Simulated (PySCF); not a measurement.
Gas-phase reaction: Si + F2 → SiF2

Energies from PySCF, thermal terms from the rigid-rotor harmonic-oscillator model, ideal gas at 1 bar. 'Table' is the NASA 1993 thermochemical table (part measured, part estimated). After a fit of one offset per element over all species, the range-separated, M06-2X, PBE0/def2-QZVP and CCSD(T)/def2-TZVPP enthalpies, where run, lie to one side of the table for SiF2 (-43 kJ/mol): a fault of the table's entry, another state or a shared error of the levels is possible; this was not checked at source. † marks an energy on the PBE0/def2-TZVP geometry and frequencies; other levels use their own. MP2 freezes the core. Open shells (unrestricted): Si (multiplicity 3, electronic degeneracy 9); the rest are closed-shell singlets. Spin-orbit splitting is ignored; it lowers the true energy and changes the entropy of Si. For this reaction the table lies outside the span of B3LYP, CCSD(T), M06-2X, MP2, PBE0, r2SCAN, ωB97M-V, ωB97X-V in their largest bases here; which side is off was not settled. MP2 isn't extrapolated to the basis-set limit; its ΔH°(298 K) is -1031.8 kJ in def2-SVP and -1097.7 kJ in def2-TZVPP. The harmonic model lacks anharmonicity and excited electronic states, which grow with temperature; levels with a mode under 35 cm⁻¹ are left out. The table's entry may be an old estimate for SiF2 (not checked at source).

```csv
level,"ΔH°(298 K), kJ",minus table,"ΔG°(1000 K), kJ"
table,-1037.9,-,-921.0
HF/def2-TZVP†,-1026.4,11.5,-911.0
MP2/def2-SVP†,-1031.8,6.1,-916.3
MP2/def2-TZVPP†,-1097.7,-59.8,-982.2
PBE/def2-SVP,-1001.2,36.7,-886.3
PBE0/def2-QZVP†,-1062.0,-24.1,-946.5
PBE0/def2-SVP†,-1012.8,25.1,-897.3
LDA/def2-TZVP†,-1109.2,-71.3,-993.7
```
